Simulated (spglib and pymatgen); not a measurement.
**Te₆MoW₂ in P-6m2**

Space group P-6m2 (No. 187); a = b = 3.559 Å, c = 32.586 Å, α = β = 90.00°, γ = 120.00°

| atom | site | symmetry | x | y | z |
|---|---|---|---|---|---|
| Te | 2h | 3m. | 0.3333 | 0.6667 | 0.0556 |
| Te | 2i | 3m. | 0.6667 | 0.3333 | 0.2871 |
| Te | 2i | 3m. | 0.6667 | 0.3333 | 0.1756 |
| Mo | 1e | -6m2 | 0.6667 | 0.3333 | 0.0000 |
| W | 2h | 3m. | 0.3333 | 0.6667 | 0.2313 |

### Question
List all atoms of the conventional cell.

### Answer
9 atoms, in fractional coordinates:

```json
[
 {"atom": "Te", "x": "0.3333", "y": "0.6667", "z": "0.0556"},
 {"atom": "Te", "x": "0.3333", "y": "0.6667", "z": "0.9444"},
 {"atom": "Te", "x": "0.6667", "y": "0.3333", "z": "0.2871"},
 {"atom": "Te", "x": "0.6667", "y": "0.3333", "z": "0.7129"},
 {"atom": "Te", "x": "0.6667", "y": "0.3333", "z": "0.1756"},
 {"atom": "Te", "x": "0.6667", "y": "0.3333", "z": "0.8244"},
 {"atom": "Mo", "x": "0.6667", "y": "0.3333", "z": "0.0000"},
 {"atom": "W", "x": "0.3333", "y": "0.6667", "z": "0.2313"},
 {"atom": "W", "x": "0.3333", "y": "0.6667", "z": "0.7687"}
]
```

Structure: Materials Project mp-1026351, relaxed with DFT. (spglib and pymatgen; tolerance 0.01 Å.)
